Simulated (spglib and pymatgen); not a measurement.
This cell was written in a non-standard basis with a shifted origin.

```
Dy2OsC2
1.0
   -6.42500     5.12058     9.76833
   -6.42500     5.12058     0.00000
   -6.42500     0.00000     0.00000
C Dy Os
8 8 4
Cartesian
 -4.30841   2.48348   3.01021
 -9.84310   7.60406   9.75270
 -7.52091   2.48348   2.85724
-13.05560   7.60406   5.88307
 -8.00870   5.04377   7.89437
-11.22120   5.04377   7.74140
 -8.89901   5.04377   4.86854
-12.11151   5.04377   0.99891
 -5.73457   2.48348   0.99862
-10.81000   5.04377   3.23664
 -6.58254   5.04377   5.88278
-16.22004  10.16435   9.75299
 -7.59750   5.04377   2.63081
-11.14461   7.60406   7.51497
-15.37207   7.60406   4.86883
-14.35711   7.60406   8.12080
 -6.00037   2.48348   4.05063
 -9.52924   5.04377   6.70098
 -9.21287   2.48348   1.81681
-12.74174   5.04377   8.93480
```

### Question
Determine the space group and list the independent atoms.

### Answer
Orthorhombic, point group mmm, Pearson symbol oP20; the primitive cell holds 20 atoms. Sites, in one of the equivalent choices of origin:

Space group Pnma (No. 62); a = 6.4250 Å, b = 5.1206 Å, c = 9.7683 Å, α = β = γ = 90.00°

```
atom  site  symmetry       x       y       z
----  ----  --------  ------  ------  ------
Dy      4c       .m.  0.1840  0.2500  0.0519
Dy      4c       .m.  0.0260  0.2500  0.7190
Os      4c       .m.  0.2254  0.2500  0.3643
C       4c       .m.  0.4620  0.2500  0.2422
C       4c       .m.  0.1765  0.7500  0.0519
```

The structure is the DFT-relaxed one (GGA, GGA+U or r2SCAN) of Materials Project entry mp-1213167. By spglib and pymatgen, symprec 0.01 Å.
